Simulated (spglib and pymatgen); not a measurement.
**CaCuSn: one structure**

Space group Imm2 (No. 44); a = 4.579 Å, b = 22.107 Å, c = 7.885 Å, α = β = γ = 90.00°

| atom | site | symmetry | x | y | z |
|---|---|---|---|---|---|
| Ca | 4d | m.. | 0.0000 | 0.3351 | 0.0767 |
| Ca | 4d | m.. | 0.0000 | 0.1694 | 0.9968 |
| Ca | 2a | mm2 | 0.0000 | 0.0000 | 0.0783 |
| Ca | 2b | mm2 | 0.5000 | 0.0000 | 0.4935 |
| Cu | 4d | m.. | 0.5000 | 0.2306 | 0.2034 |
| Cu | 4d | m.. | 0.0000 | 0.4283 | 0.3725 |
| Cu | 4d | m.. | 0.0000 | 0.1040 | 0.3708 |
| Sn | 4d | m.. | 0.0000 | 0.0677 | 0.7016 |
| Sn | 4d | m.. | 0.5000 | 0.0997 | 0.1997 |
| Sn | 4d | m.. | 0.0000 | 0.2331 | 0.3745 |

Q: Compute the powder pattern for neutron radiation (λ = 1.5401 Å).

A: Simulated powder pattern, neutron, λ = 1.5401 Å (kinematic, ideal powder, no thermal factors, coherent scattering alone; the 30 strongest lines at most, above 1 %, up to 2θ = 90°):

| 2θ (°) | I/Imax (%) | hkl |
|---|---|---|
| 16.45 | 11 | (031) |
| 24.13 | 18 | (060) |
| 32.30 | 36 | (132) |
| 33.18 | 97 | (161) |
| 33.24 | 41 | (062) |
| 38.34 | 41 | (091) |
| 39.31 | 59 | (200) |
| 39.49 | 100 | (103) |
| 46.81 | 30 | (163) |
| 47.89 | 27 | (192) |
| 52.40 | 36 | (262) |
| 52.60 | 15 | (064) |
| 56.07 | 43 | (291) |
| 59.92 | 12 | (035) |
| 63.79 | 54 | (194) |
| 64.22 | 16 | (0 15 1) |
| 65.02 | 16 | (1 12 3) |
| 67.39 | 29 | (361) |
| 67.59 | 20 | (264) |
| 71.27 | 51 | (1 15 2) |
| 71.38 | 39 | (303) |
| 71.74 | 13 | (006)+(284) |
| 74.04 | 17 | (235) |
| 76.59 | 14 | (363) |
| 76.94 | 14 | (066)+(2 10 4) |
| 77.41 | 13 | (392) |
| 77.96 | 25 | (2 15 1) |
| 84.55 | 19 | (400) |
| 84.71 | 11 | (1 15 4) |
| 85.01 | 21 | (206) |

Coordinates from mp-570879 of the Materials Project (computed, not measured). By spglib and pymatgen, symprec 0.01 Å.
